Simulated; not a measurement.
A relaxation of the atoms of RuSi (R3, 8 atoms in the cell) with the program.

Method of the run: LDA (PW92), default PAW files made with PBE (plane waves).

The change in words: one atom moved by 0.15 angstrom; relax: default → atoms; relax.f_tol: default → 0.02 eV/Å. Reference geometry:
```
RuSi
1.0
    4.68590     0.00000     0.00000
    0.00000     4.68590     0.00000
    0.00000     0.00000     4.68590
Si Ru
4 4
Direct
  0.16200   0.33800   0.66200
  0.66200   0.16200   0.33800
  0.83800   0.83800   0.83800
  0.33800   0.66200   0.16200
  0.87200   0.62800   0.37200
  0.37200   0.87200   0.62800
  0.12800   0.12800   0.12800
  0.62800   0.37200   0.87200
```

Reference input (self-consistent single point, DFT, LDA (PW92), plane waves, default PAW files made with PBE): basis.ecutwfc = 420 eV; kpoints.mp_grid.grid = 5 5 5; hamiltonian.xc = lda; hamiltonian.pseudopotentials = {kind: paw} (the program's default PAW files); scf.occupations.method = fermi_dirac; scf.occupations.width = 0.01 eV. This run's input differs from it in these lines:

```diff
@@ -8,3 +8,3 @@
     - { symbol: Si, position: [0.66200000, 0.16200000, 0.33800000] }
-    - { symbol: Si, position: [0.83800000, 0.83800000, 0.83800000] }
+    - { symbol: Si, position: [0.85648200, 0.85648200, 0.85648200] }
     - { symbol: Si, position: [0.33800000, 0.66200000, 0.16200000] }
@@ -23,2 +23,4 @@
   occupations: { method: fermi_dirac, width: 0.01 }
+relax:
+  f_tol: 0.02
 output:
```

Output, abridged:

```
   [... SCF lines of the steps left out ...]
relax step   1: F+E_penalty+E_count = -25473.07476779 eV  Δ(F+E_penalty+E_count) = +0.000e0 eV  max|allowed force component| = 1.777e0 eV/Å  Δτ_max = 0.0000 Å  (6 SCF iters, dr2 threshold 1.00e-5 eV, accepted)
relax step   2: F+E_penalty+E_count = -25473.27947957 eV  Δ(F+E_penalty+E_count) = -2.047e-1 eV  max|allowed force component| = 5.960e-1 eV/Å  Δτ_max = 0.0905 Å  (6 SCF iters, dr2 threshold 1.00e-4 eV, accepted)
relax step   3: F+E_penalty+E_count = -25473.31050743 eV  Δ(F+E_penalty+E_count) = -3.103e-2 eV  max|allowed force component| = 2.543e-2 eV/Å  Δτ_max = 0.0467 Å  (6 SCF iters, dr2 threshold 2.22e-5 eV, accepted)
relax step   4: F+E_penalty+E_count = -25473.31050743 eV  Δ(F+E_penalty+E_count) = -9.750e-10 eV  max|allowed force component| = 2.544e-2 eV/Å  Δτ_max = 0.0000 Å  (6 SCF iters, accepted)
relax step   5: F+E_penalty+E_count = -25473.31062185 eV  Δ(F+E_penalty+E_count) = -1.144e-4 eV  max|allowed force component| = 3.025e-3 eV/Å  Δτ_max = 0.0018 Å  (6 SCF iters, accepted)
the relaxation is at rest under the 3 symmetry operations that the run kept from its start: a minimum is not shown …
Free energy (F): -25473.310622 eV
Internal energy: -25473.310622 eV  (E = F + TS)
E sigma→0 (E₀):  -25473.310622 eV
Entropy (-TS):   -0.000000 eV (-0.000 meV/atom)
Fermi energy:    18.318009 eV
--- Forces (eV/Å), atoms counted from 1 ---
  atom   1  Si     0.00083378     0.00014436     0.00052229
  atom   2  Si     0.00052229     0.00083378     0.00014436
  atom   3  Si     0.00022462     0.00022462     0.00022462
  atom   4  Si     0.00014436     0.00052229     0.00083378
  atom   5  Ru    -0.00086186    -0.00302663     0.00078203
   [... lines left out ...]
    - { symbol: Ru, position: [0.872846569241976, 0.6318136003691824, 0.37282063558826956] }
    - { symbol: Ru, position: [0.37282063558826956, 0.872846569241976, 0.6318136003691824] }
    - { symbol: Ru, position: [0.13177281941129076, 0.13177281941129076, 0.13177281941129076] }
    - { symbol: Ru, position: [0.6318136003691824, 0.37282063558826956, 0.872846569241976] }
```

The run converged.  The full log also holds: “iter 5 did not close the SCF: its close was put off for the readings that it lacked (scf_convergence_deferred on its scf_iter line)”. The full log also holds: “iter 4 did not close the SCF: its close was put off for the readings that it lacked (scf_convergence_deferred on its scf_iter line)”.

Summary of the result:
| Item | Value |
|---|---|
| Free energy E − TS (on the zero of these files) | -25473.3106 eV |
| Gap on the k-point mesh | 0.25 eV |
| Pressure | -3.24 GPa |
| Largest force (vector length) | 0.003 eV/Å |
| Relaxation steps | 5 |

The starting cell has typed, rounded lattice constants, without a prior relaxation at this level. Its lattice was rescaled by up to half a per cent. For this run, on top of that: one atom moved by 0.15 angstrom. Spin polarisation is off. The relaxation keeps the symmetry of its start, so its end need not be a minimum. The program's pressure includes its estimate of the finite-basis (Pulay) stress.

Cost on one core of a shared machine: roughly 60 s.

Keys are those of the program.
